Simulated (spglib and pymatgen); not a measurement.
```cif
data_Pd5Ti3
_chemical_formula_sum 'Ti3 Pd5'
_space_group_name_H-M_alt 'P4/mmm'
_space_group_IT_number 123
_space_group_name_Hall '-P 4 2'
_cell_length_a 3.27980
_cell_length_b 3.27980
_cell_length_c 11.45501
_cell_angle_alpha 90.000
_cell_angle_beta 90.000
_cell_angle_gamma 90.000
loop_
_atom_site_label
_atom_site_type_symbol
_atom_site_symmetry_multiplicity
_atom_site_Wyckoff_symbol
_atom_site_fract_x
_atom_site_fract_y
_atom_site_fract_z
_atom_site_occupancy
Ti1 Ti 2 h 0.50000 0.50000 0.13784 1
Ti2 Ti 1 b 0.00000 0.00000 0.50000 1
Pd1 Pd 2 g 0.00000 0.00000 0.24233 1
Pd2 Pd 2 h 0.50000 0.50000 0.38039 1
Pd3 Pd 1 a 0.00000 0.00000 0.00000 1
```

How many optical modes are there at Γ, of which symmetry, and which show in IR and Raman spectra?

Point group 4/mmm, 8 atoms in the primitive cell, 24 modes. Γ = 3A1g + 3Eg + 5A2u + 5Eu. Acoustic: A2u + Eu. IR active: 4A2u + 4Eu. Raman active: 3A1g + 3Eg. Silent: none. (Labels as in phonopy's character tables, standard setting.)

Structure: Materials Project mp-570199, relaxed with DFT. Analysis: spglib and pymatgen, 0.01 Å.
